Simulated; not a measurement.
Pulling on the O3–H4 bond in BH3OSe (SMILES OB[SeH]) (multiplicity 1 held, fragments rigid). Energies count from the point at 0.963 Å.
Geometry at that point (charge 0, multiplicity 1):
| atom | x (Å) | y (Å) | z (Å) |
|---|---|---|---|
| B | -0.6377 | 0.6443 | -0.8627 |
| H | -1.3256 | 0.1746 | -1.7107 |
| O | -0.5168 | 1.9878 | -0.8030 |
| H | 0.0495 | 2.3262 | -0.1015 |
| Se | 0.2254 | -0.6459 | 0.3345 |
| H | 0.9366 | 0.3349 | 1.1763 |

Signs of static correlation in cc-pVDZ, with CASSCF(4,3), from runs.

| R (Å) | T1 of restricted CCSD | ⟨S²⟩ of UHF | largest double amplitude of restricted CCSD | weight of the CASSCF reference in MRCISD | CASSCF natural occupations |
|---|---|---|---|---|---|
| 0.770 | 0.014 | 0.000 | 0.050 | 0.890 | 2.00 1.99 0.01 |
| 0.867 | 0.015 | 0.000 | 0.049 | 0.889 | 2.00 1.99 0.01 |
| 0.963 | 0.015 | 0.000 | 0.047 | 0.888 | 2.00 1.98 0.02 |
| 1.059 | 0.015 | 0.000 | 0.041 | 0.888 | 2.00 1.97 0.03 |
| 1.156 | 0.016 | 0.000 | 0.041 | 0.887 | 2.00 1.96 0.04 |
| 1.300 | 0.017 | 0.000 | 0.044 | 0.886 | 2.00 1.93 0.07 |
| 1.444 | 0.018 | 0.288 | 0.071 | 0.886 | 2.00 1.89 0.11 |
| 1.685 | 0.022 | 0.751 | ? | 0.885 | 2.00 1.77 0.23 |
| 1.926 | 0.027 | 0.909 | ? | 0.885 | 2.00 1.60 0.40 |
| 2.215 | 0.032 | 0.977 | 0.378 | 0.885 | 2.00 1.40 0.60 |
| 2.600 | 0.036 | 1.004 | 0.556 | 0.884 | 2.00 1.22 0.78 |
| 3.082 | 0.040 | 1.012 | 0.691 | 0.884 | 2.00 1.10 0.90 |

Q: Fill in the missing entries.

A: 
- 1.685, largest double amplitude of restricted CCSD: 0.100
- 1.926, largest double amplitude of restricted CCSD: 0.214

Doubts at one or more of the structures used: active orbitals that take no part (SC-NEVPT2 on CASSCF(4,3)/cc-pVDZ); a restricted determinant that unrestricted orbitals would lower (R-CCSD(T)/cc-pVDZ); other coupled-cluster roots lie near (R-CCSD(T)/cc-pVDZ); a spin-contaminated determinant (U-CCSD(T)/cc-pVDZ); T1 above 0.05 (U-CCSD(T)/cc-pVDZ).
